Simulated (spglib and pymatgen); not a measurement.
# Ce$_{3}$Si$_{2}$S$_{8}$I: a form to analyse

The cell below is in an arbitrary setting: basis, origin, orientation and order of atoms are not standard.

```yaml
crystal:
  lattice:
    - [8.04469, -3.94504, 0.00000]
    - [-1.50190, 0.00000, 10.80821]
    - [-1.50190, -7.89007, 10.80821]
  atoms:
    - { symbol: Ce, position: [0.04812, 0.83487, 0.30869] }
    - { symbol: Ce, position: [0.65012, 0.92227, 0.79029] }
    - { symbol: Ce, position: [0.25212, 0.31907, 0.46249] }
    - { symbol: Ce, position: [0.25212, 0.57487, 0.70669] }
    - { symbol: Ce, position: [0.65012, 0.23167, 0.98089] }
    - { symbol: Ce, position: [0.04812, 0.57907, 0.06449] }
    - { symbol: I, position: [0.65012, 0.34067, 0.37189] }
    - { symbol: I, position: [0.65012, 0.81327, 0.39929] }
    - { symbol: S, position: [0.08692, 0.64067, 0.23599] }
    - { symbol: S, position: [0.95012, 0.66567, 0.63579] }
    - { symbol: S, position: [0.36092, 0.03987, 0.27459] }
    - { symbol: S, position: [0.35012, 0.18787, 0.93579] }
    - { symbol: S, position: [0.21332, 0.87567, 0.67279] }
    - { symbol: S, position: [0.93932, 0.11407, 0.49659] }
    - { symbol: S, position: [0.21332, 0.51327, 0.53519] }
    - { symbol: S, position: [0.95012, 0.96607, 0.83539] }
    - { symbol: S, position: [0.78752, 0.34297, 0.66299] }
    - { symbol: S, position: [0.36092, 0.02867, 0.78579] }
    - { symbol: S, position: [0.35012, 0.48827, 0.13539] }
    - { symbol: S, position: [0.51272, 0.61877, 0.80039] }
    - { symbol: S, position: [0.78752, 0.53517, 0.97079] }
    - { symbol: S, position: [0.08692, 0.27827, 0.09839] }
    - { symbol: S, position: [0.51272, 0.81097, 0.10819] }
    - { symbol: S, position: [0.93932, 0.12527, 0.98539] }
    - { symbol: Si, position: [0.33052, 0.92417, 0.00859] }
    - { symbol: Si, position: [0.96972, 0.80337, 0.68899] }
    - { symbol: Si, position: [0.33052, 0.35057, 0.08219] }
    - { symbol: Si, position: [0.96972, 0.22977, 0.76259] }
```

Problem. What is the symmetry of this crystal? Give space group, standard cell and sites.

Solution. Monoclinic, point group 2/m, Pearson symbol mS56; the primitive cell holds 28 atoms. Sites, in one of the equivalent choices of origin:

Space group C2/c (No. 15); a = 16.089 Å, b = 7.890 Å, c = 10.912 Å, α = 90.00°, β = 97.91°, γ = 90.00°

| atom | site | symmetry | x | y | z |
|---|---|---|---|---|---|
| Ce | 8f | 1 | 0.1990 | 0.1221 | 0.1810 |
| Ce | 4e | 2 | 0.0000 | 0.5953 | 0.2500 |
| Si | 8f | 1 | 0.1598 | 0.5368 | 0.0298 |
| S | 8f | 1 | 0.3554 | 0.2444 | 0.3519 |
| S | 8f | 1 | 0.1500 | 0.4002 | 0.3389 |
| S | 8f | 1 | 0.2816 | 0.4312 | 0.0859 |
| S | 8f | 1 | 0.0687 | 0.3461 | 0.0434 |
| I | 4e | 2 | 0.0000 | 0.0137 | 0.2500 |

The structure is the DFT-relaxed one (GGA, GGA+U or r2SCAN) of Materials Project entry mp-555409. (spglib and pymatgen; tolerance 0.01 Å.)
